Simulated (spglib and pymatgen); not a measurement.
```
MnV
1.0
    2.85577     0.00000     0.00000
    0.00000     2.85577     0.00000
    0.00000     0.00000     2.85577
Mn V
1 1
Direct
  0.00000   0.00000   0.00000
  0.50000   0.50000   0.50000
```

**Question.** Compute the reciprocal basis b1, b2, b3 (a_i·b_j = 2π δ_ij).

**Answer.** rows in 1/Å:
```
2.2002  0.0000  0.0000
0.0000  2.2002  0.0000
0.0000  0.0000  2.2002
```

Zone volume 10.65 Å⁻³.

**Question.** How many irreducible k-points remain of a Γ-centred 8×8×8 mesh, with time reversal?

**Answer.** 35 of 512.

**Question.** Which high-symmetry points and path would a band plot use?

**Answer.** Several could match; the one computed here: the path of Hinuma et al. (seekpath, lattice type cP2): Γ–X, X–M, M–Γ, Γ–R, R–X, R–M.

```csv
point,k1,k2,k3
Γ,0.0000,0.0000,0.0000
X,0.0000,0.5000,0.0000
M,0.5000,0.5000,0.0000
R,0.5000,0.5000,0.5000
```

Coordinates from mp-316 of the Materials Project (computed, not measured). (spglib and pymatgen; tolerance 0.01 Å.)
